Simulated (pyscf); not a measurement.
F–C(F)(Cl)–Cl + H atom (H•) → F–C•(F)–Cl + hydrogen chloride (HCl) (atom transfer; doublet surface; C–Cl broken, Cl–H formed). Optimised with ωB97X-D3(BJ)/def2-SVP in PySCF. Energies in kcal/mol from the separated reactants.

```json
[
 {"level": "ωB97X-D3(BJ)/def2-TZVP", "barrier": "10.4", "reaction energy": "-23.2"},
 {"level": "PBE/def2-TZVP", "barrier": "1.5", "reaction energy": "-23.8"},
 {"level": "r²SCAN/def2-TZVP", "barrier": "0.8", "reaction energy": "-26.1"},
 {"level": "PBE0-D3(BJ)/def2-TZVP", "barrier": "5.3", "reaction energy": "-23.5"},
 {"level": "M06-2X/def2-TZVP", "barrier": "9.1", "reaction energy": "-22.7"},
 {"level": "ωB97M-D3(BJ)/def2-TZVP", "barrier": "9.9", "reaction energy": "-23.5"}
]
```

The functionals in the table span 9.6 kcal/mol in this barrier, from r²SCAN to ωB97X-D3(BJ). This is the saddle that the search found; another between the same sides may lie lower. The angle at the transferred Cl is 173°.
